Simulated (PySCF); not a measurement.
Computed IR spectrum (relative IR intensity) of a molecule C4H7BO. Geometry: PBE0-D3(BJ)/def2-SVP. Other conformers were not sampled. These are PySCF with PBE0-D3(BJ)/def2-SVP values and carry that method's errors. Frequencies are harmonic and unscaled.

| ν (cm⁻¹) | relative intensity |
|---|---|
| 420 | 2.1 |
| 612 | 20 |
| 831 | 7.4 |
| 913 | 9.3 |
| 994 | 2.8 |
| 1098 | 2.3 |
| 1124 | 22 |
| 1182 | 5.1 |
| 1308 | 6.2 |
| 1382 | 2.1 |
| 1415 | 6.7 |
| 1439 | 7.2 |
| 1506 | 100 |
| 1660 | 9.7 |
| 3043 | 2.2 |
| 3056 | 4.6 |
| 3109 | 2.7 |
| 3165 | 2.2 |
| 3901 | 18 |

Task: Which molecule gave these data?
A. C=CB(O)C=C
B. OB1CC=CC1
C. CC1=CB(O)C1
D. CB1C=C(C)O1

Result: C, CC1=CB(O)C1
